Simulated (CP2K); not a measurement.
Two runs for the C K edge of imidazolium. Run A: CP2K XAS_TDP, all-electron GAPW, PBEh(45%), aug-cc-pVDZ, TDA, no relativity. Run B differs in one setting.

First lines with a strength over 0.0015. A:

```csv
atom,energy (eV),states,"strength, one atom"
"C1 (bonded to C, N and H)",282.69,1,0.0571
,286.26,1,0.0163
,287.19,1,0.0145
,287.60,1,0.0056
,288.02,1,0.0061
"C2 (bonded to C, N and H)",282.69,1,0.0571
,286.26,1,0.0163
,287.19,1,0.0146
,287.60,1,0.0056
,288.02,1,0.0062
C4 (bonded to 2 N and H),282.79,1,0.0634
,287.56,1,0.0179
,288.31,1,0.0164
,288.73,1,0.0019
,289.68,1,0.0059
```

B:

```csv
atom,energy (eV),states,"strength, one atom"
"C1 (bonded to C, N and H)",288.66,1,0.0559
,292.23,1,0.0159
,293.16,1,0.0142
,293.57,1,0.0055
,293.99,1,0.0060
"C2 (bonded to C, N and H)",288.66,1,0.0559
,292.23,1,0.0160
,293.16,1,0.0143
,293.57,1,0.0055
,293.99,1,0.0061
C4 (bonded to 2 N and H),288.70,1,0.0621
,293.47,1,0.0176
,294.22,1,0.0160
,294.64,1,0.0019
,295.59,1,0.0058
```

**Question.** Which was it: GW2X switched on, scalar relativity switched on, the functional, the basis?

GW2X switched on. GW2X shifts an atom's lines together and keeps their spacings. Against PBEh(45%) in aug-cc-pVDZ, the leading lines move by +5.97 eV (C1, to 288.66), +5.97 eV (C2, to 288.66) and +5.91 eV (C4, to 288.70).

Measured cost of this study's runs, whether or not they are used above (CP2K, core-level spectrum, PBEh(45%), all-electron, C3H5N2, 10 atoms, charge +1, basis aug-cc-pVDZ): 2 runs, 23 to 51 s each, on 2 threads of Arm Neoverse V2, shared host.

[Banner, clock and machine lines of the logs are left out without a mark of their own.]

[Logs are printed without paths, hosts, clocks, repeated set-up lines and the standing remarks that a program may print on its own settings, such as how far it seeks lower states.]

[Hosts, paths, dates, database ids (printed as entryN), source tags and the programs' standing remarks are cut or masked in the printed files.]
